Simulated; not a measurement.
**How far to go with the plane-wave cutoff: ZnSiP2 (C2, 8 atoms in the cell)**

```yaml
crystal:
  lattice:
    - [-2.71350, 2.71350, 5.24610]
    - [2.71350, -2.71350, 5.24610]
    - [2.71350, 2.71350, -5.24610]
  atoms:
    - { symbol: Zn, position: [0.00477, 0.00477, 0.00000] }
    - { symbol: Zn, position: [0.75000, 0.25000, 0.50000] }
    - { symbol: Si, position: [0.50000, 0.50000, 0.00000] }
    - { symbol: Si, position: [0.25000, 0.75000, 0.50000] }
    - { symbol: P, position: [0.87500, 0.85600, 0.48100] }
    - { symbol: P, position: [0.14400, 0.62500, 0.01900] }
    - { symbol: P, position: [0.37500, 0.39400, 0.51900] }
    - { symbol: P, position: [0.60600, 0.12500, 0.98100] }
```

Method: PBE (plane waves, PAW).

Base settings: basis.ecutwfc = 420 eV; kpoints.mp_grid.grid = 3 3 3; hamiltonian.xc = pbe; hamiltonian.pseudopotentials = {kind: paw} (the program's default PAW files); scf.occupations.method = fermi_dirac; scf.occupations.width = 0.01 eV.

The second cell is the first with its lattice scaled by 0.98.

The mesh stays at the base's, so the ladder's end is converged at best in this setting alone.

The first pressure column holds the program's estimate of the finite-basis (Pulay) stress, which hides part of the cutoff error; the other is without it.

Only quantities that move along the ladder and can be compared are tabulated.

The count of work is k-points × plane waves × bands × iterations; it is no time. 

The starting cell has typed, rounded lattice constants, without a prior relaxation at this level. Its lattice was rescaled by up to half a per cent. One atom was moved a little off its site on purpose.

Steps (basis.ecutwfc): 145 eV; 170 eV; 190 eV; 210 eV; 230 eV; 250 eV; 295 eV; 335 eV; 380 eV; 420 eV; 460 eV; 505 eV; 565 eV; 630 eV; 735 eV; 840 eV; 1010 eV.

Task: What is the coarsest basis.ecutwfc that holds the free energy within 2 meV/atom of the last step, with all finer ones?

Result: 420 eV, at 0.27 of the last step's count of work; the step before is off by 2.6 meV/atom.

Task: What is the coarsest basis.ecutwfc that holds the pressure without the Pulay estimate within 0.1 GPa of the last step, with all finer ones?

Result: 420 eV, at 0.27 of the last step's count of work; the step before is off by 0.14 GPa.

Task: What is the coarsest basis.ecutwfc that holds the energy of the compressed cell less the first within 0.2 meV/atom of the last step, with all finer ones?

Result: 380 eV, at 0.27 of the last step's count of work; the step before is off by 0.23 meV/atom.

| basis.ecutwfc | free energy less the last step's (meV/atom) | energy of the compressed cell less the first (meV/atom) | pressure (GPa) | pressure without the Pulay estimate (GPa) | largest difference of a force vector from the last step's (eV/Å) | count of work / last |
|---|---|---|---|---|---|---|
| 145 eV | 9822.64 | 25.06 | -2.22 | -237.34 | 0.444 | 0.063 |
| 170 eV | 4705.37 | 35.09 | 2.30 | -128.12 | 0.064 | 0.088 |
| 190 eV | 2626.53 | 32.97 | 1.35 | -80.55 | 0.113 | 0.11 |
| 210 eV | 1440.03 | 24.51 | 1.11 | -50.80 | 0.100 | 0.12 |
| 230 eV | 749.64 | 20.34 | 0.84 | -30.89 | 0.118 | 0.12 |
| 250 eV | 379.98 | 17.85 | 0.69 | -18.16 | 0.102 | 0.14 |
| 295 eV | 66.44 | 22.82 | 0.32 | -4.04 | 0.030 | 0.13 |
| 335 eV | 13.25 | 22.00 | 0.29 | -0.69 | 0.010 | 0.19 |
| 380 eV | 2.63 | 21.95 | 0.24 | 0.07 | 0.003 | 0.27 |
| 420 eV | 0.96 | 21.82 | 0.22 | 0.18 | 0.001 | 0.27 |
| 460 eV | 0.49 | 21.78 | 0.22 | 0.20 | 0.000 | 0.31 |
| 505 eV | 0.24 | 21.77 | 0.21 | 0.20 | 0.000 | 0.35 |
| 565 eV | 0.11 | 21.77 | 0.21 | 0.21 | 0.000 | 0.43 |
| 630 eV | 0.07 | 21.77 | 0.21 | 0.21 | 0.000 | 0.50 |
| 735 eV | 0.04 | 21.76 | 0.21 | 0.21 | 0.000 | 0.62 |
| 840 eV | 0.02 | 21.76 | 0.21 | 0.21 | 0.000 | 0.76 |
| 1010 eV | 0.00 | 21.76 | 0.21 | 0.21 | 0.000 | 1.0 |

The energy difference between the two cells stays within 1 meV/atom of the last step's from 335 eV on, the total only from 420 eV on: much of the error is common to both cells and cancels.

At the lowest cutoff the pressure without the Pulay estimate lies 238 GPa under the last step's, the usual sign of Pulay stress in an incomplete plane-wave basis.

Keys are those of the program.
